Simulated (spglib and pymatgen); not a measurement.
Space group P4/mcc (No. 124); a = b = 6.1156 Å, c = 5.1213 Å, α = β = γ = 90.00°

```json
[
 {"atom": "Nb", "site": "8m", "symmetry": "m..", "x": "0.3336", "y": "0.1605", "z": "0.0000"},
 {"atom": "Fe", "site": "2a", "symmetry": "422", "x": "0.0000", "y": "0.0000", "z": "0.2500"},
 {"atom": "P", "site": "2c", "symmetry": "422", "x": "0.5000", "y": "0.5000", "z": "0.2500"}
]
```

### Question
Do the factor-group analysis of the Γ-point phonons.

### Answer
Point group 4/mmm, 12 atoms in the primitive cell, 36 modes. Γ = 2A1g + 4A2g + 2B1g + 2B2g + 4Eg + A1u + 3A2u + B1u + B2u + 6Eu. Acoustic: A2u + Eu. IR active: 2A2u + 5Eu. Raman active: 2A1g + 2B1g + 2B2g + 4Eg. Silent: 4A2g + A1u + B1u + B2u. (Labels as in phonopy's character tables, standard setting.)

Structure: Materials Project mp-1103173, relaxed with DFT. Analysis: spglib and pymatgen, 0.01 Å.
